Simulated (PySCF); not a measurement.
All values below come from PBE-D3(BJ)/def2-TZVP // B3LYP-D3(BJ)/def2-TZVP (PySCF). All species are isolated molecules in the gas phase. One relaxed conformer stands for a flexible species; it need not be the lowest. Excitations are Tamm–Dancoff values on a coarser integration grid. The basis has no diffuse functions, so Rydberg states are missing or too high.

Reference species (SMILES): `C=NCO` (C–N–C–O torsion -130°, N–C–O–H torsion -47°) (neutral, multiplicity 1).

HOMO–LUMO gap: 4.46 eV
S1–T1 gap (TDA): 0.72 eV

Changed species: `OC/C=N\[H]` (N–C–C–O torsion -4°, C–C–O–H torsion -74°).

Question: Predict the effect on the HOMO–LUMO gap and S1–T1 gap (TDA).

Answer: the HOMO–LUMO gap rises by 0.35 eV, to 4.81 eV; the S1–T1 gap (TDA) rises by 0.15 eV, to 0.87 eV.
